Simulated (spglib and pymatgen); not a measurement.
# KNaLaTaO5 structure problem

Space group P4/nmm, origin choice 1 (No. 129); a = b = 5.849 Å, c = 8.360 Å, α = β = γ = 90.00°

```tsv
atom	site	symmetry	x	y	z
K	2a	-4m2	0.0000	0.0000	0.0000
Na	2c	4mm	0.5000	0.0000	0.2411
La	2b	-4m2	0.5000	0.5000	0.5000
Ta	2c	4mm	0.0000	0.5000	0.2540
O	2c	4mm	0.0000	0.5000	0.0319
O	8j	..m	0.2284	0.2716	0.3247
```

Question: Treat the ions as point charges K +1, Na +1, La +3, Ta +5, O -2: what are the Madelung potentials and the lattice sum per formula unit?

Answer: Ewald energy -294.22 eV per KNaLaTaO5 (-28388 kJ/mol). Potentials: K (2a) -10.13 V, Na (2c) -15.93 V, La (2b) -28.03 V, Ta (2c) -49.14 V, O (2c) 23.05 V, O (8j) 23.31 V (zero of potential: the cell average). This is the point-charge term alone, without repulsion, polarisation or covalency.

Coordinates from mp-861868 of the Materials Project (computed, not measured). (spglib and pymatgen; tolerance 0.01 Å.)
